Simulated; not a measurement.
Cartesian coordinates (Å):
SMILES: C(C=O)=C
```xyz
8

C      1.1719    -0.1553     0.2998
C      0.1337     0.3508    -0.3810
C     -1.2443    -0.0589    -0.0652
O     -2.2370     0.3554    -0.6378
H      2.2035     0.1283     0.0896
H      1.0097    -0.8814     1.1015
H      0.2588     1.0778    -1.1875
H     -1.3235    -0.8062     0.7691
```
Charge 0, spin multiplicity 1.

The numbers are results of an electronic-structure code with frozen-core CCSD(T)/cc-pVTZ // PBE-D3(BJ)/def2-TZVP, not measurements. The restricted HF reference is unstable towards unrestricted orbitals.

* **HF energy**: -190.83118 Ha
* **MP2 correlation energy**: -0.70957 Ha

Q: Estimate the CCSD correlation energy, the (T) correction, the total energy and the T1 diagnostic.

A: 
| Item | Value |
|---|---|
| CCSD correlation energy | -0.73143 Ha |
| (T) correction | -0.03412 Ha |
| CCSD(T) total energy | -191.59674 Ha |
| T1 diagnostic | 0.015 |
